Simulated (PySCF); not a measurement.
Ge₂H₅, charge +1, multiplicity 1. Atoms are numbered in the order given.

```xyz
7

Ge     1.2287    -0.0036     0.0000
Ge    -1.2136    -0.0005     0.0000
H      2.0895     0.0216    -1.2628
H      2.0895     0.0216     1.2628
H     -1.4778     1.5017     0.0000
H     -1.5920    -0.7072    -1.2905
H     -1.5920    -0.7072     1.2905
```
Charge +1, spin multiplicity 1.

Geometry: ωB97X-D3(BJ)/def2-TZVP. The spin state was assumed, not searched. The isomer is the one that the SMILES or the coordinates give; other isomers of the formula were not compared.

These are PySCF with PBE0/pcSseg-1 values and carry that method's errors.

GIAO shieldings, no solvent; atoms alike by connectivity are averaged. δ = σ(ref) − σ: ⁷³Ge against GeH4 (σ = 1658.3 ppm); ¹H against TMS (σ = 31.56 ppm), references at their B3LYP-D3(BJ)/def2-TZVP geometries, non-relativistic.

| atoms | nucleus | count | δ (ppm) |
|---|---|---|---|
| Ge1 | ⁷³Ge | 1 | 1560.9 |
| Ge2 | ⁷³Ge | 1 | [?] |
| H3, H4 | ¹H | 2 | 10.81 |
| H5, H6, H7 | ¹H | 3 | [?] |

Fill in the missing entries. (An estimate is asked for; the answer gives what the named calculation found.)


- Ge2, δ (ppm): 90.3
- H5, H6, H7, δ (ppm): 5.42
